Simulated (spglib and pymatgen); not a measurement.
**Pr₅Bi₃Br: a form to analyse**

This cell was written in a non-standard basis with a shifted origin.

```
CELL_PARAMETERS angstrom
     14.55057    -8.40078     0.00000
      4.85019     8.40078     6.78091
     -4.85019     8.40078     6.78091
ATOMIC_POSITIONS crystal
  Bi 0.51768 0.04019 0.26048
  Bi 0.28612 0.88753 0.41314
  Bi 0.01768 0.92441 0.87626
  Bi 0.78612 0.77175 0.02892
  Bi 0.40190 0.77175 0.02892
  Bi 0.90190 0.04019 0.26048
  Br 0.15190 0.40597 0.14470
  Br 0.65190 0.90597 0.14470
  Pr 0.17557 0.38230 0.91837
  Pr 0.40190 0.42964 0.37103
  Pr 0.90190 0.38230 0.91837
  Pr 0.81857 0.40597 0.14470
  Pr 0.67557 0.60863 0.19204
  Pr 0.62823 0.20331 0.09736
  Pr 0.48523 0.40597 0.14470
  Pr 0.12823 0.42964 0.37103
  Pr 0.31857 0.90597 0.14470
  Pr 0.98523 0.90597 0.14470
```

Problem. Reduce this cell to its standard setting and name the space group.

Solution. Hexagonal, point group 6/mmm, Pearson symbol hP18; the primitive cell holds 18 atoms. Sites, in one of the equivalent choices of origin:

Space group P6₃/mcm (No. 193); a = 9.700 Å, b = 9.700 Å, c = 6.781 Å, α = 90.00°, β = 90.00°, γ = 120.00°

```json
[
 {"atom": "Pr", "site": "6g", "symmetry": "m2m", "x": "0.2737", "y": "0.2737", "z": "0.2500"},
 {"atom": "Pr", "site": "4d", "symmetry": "3.2", "x": "0.3333", "y": "0.6667", "z": "0.0000"},
 {"atom": "Bi", "site": "6g", "symmetry": "m2m", "x": "0.6158", "y": "0.6158", "z": "0.2500"},
 {"atom": "Br", "site": "2b", "symmetry": "-3.m", "x": "0.0000", "y": "0.0000", "z": "0.0000"}
]
```

Coordinates from mp-1209360 of the Materials Project (computed, not measured). By spglib and pymatgen, symprec 0.01 Å.
